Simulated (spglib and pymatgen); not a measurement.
**CeGa₃Pd in Cmcm**

```cif
data_Ce4Ga12Pd4
_chemical_formula_sum 'Ce4 Ga12 Pd4'
_space_group_name_H-M_alt 'Cmcm'
_space_group_IT_number 63
_space_group_name_Hall '-C 2c 2'
_cell_length_a 6.38425
_cell_length_b 10.31883
_cell_length_c 5.85096
_cell_angle_alpha 90.000
_cell_angle_beta 90.000
_cell_angle_gamma 90.000
loop_
_atom_site_label
_atom_site_type_symbol
_atom_site_symmetry_multiplicity
_atom_site_Wyckoff_symbol
_atom_site_fract_x
_atom_site_fract_y
_atom_site_fract_z
_atom_site_occupancy
Ce1 Ce 4 c 0.00000 0.23150 0.25000 1
Ga1 Ga 4 c 0.00000 0.66369 0.25000 1
Ga2 Ga 8 e 0.28572 0.00000 0.00000 1
Pd1 Pd 4 c 0.00000 0.09525 0.75000 1
```

### Question
Describe the stacking of atomic layers parallel to (010) and the surface mesh of an ideal cut.

### Answer
Surface mesh 5.851 Å × 6.384 Å, angle 90.0°, area 37.35 Å². The stacking repeats (up to a lateral shift) every 5.159 Å. Layers (atoms within 0.1 Å grouped), per mesh:

```
layer  height (Å)  atoms  gap to next (Å)
-----  ----------  -----  ---------------
1            0.00    Ga4             0.98
2            0.98     Pd             0.71
3            1.69     Ga             0.70
4            2.39     Ce             0.38
5            2.77     Ce             0.70
6            3.47     Ga             0.71
7            4.18     Pd             0.98
```

Structure: Materials Project mp-1078348, relaxed with DFT. Worked out with spglib and pymatgen to 0.01 Å.
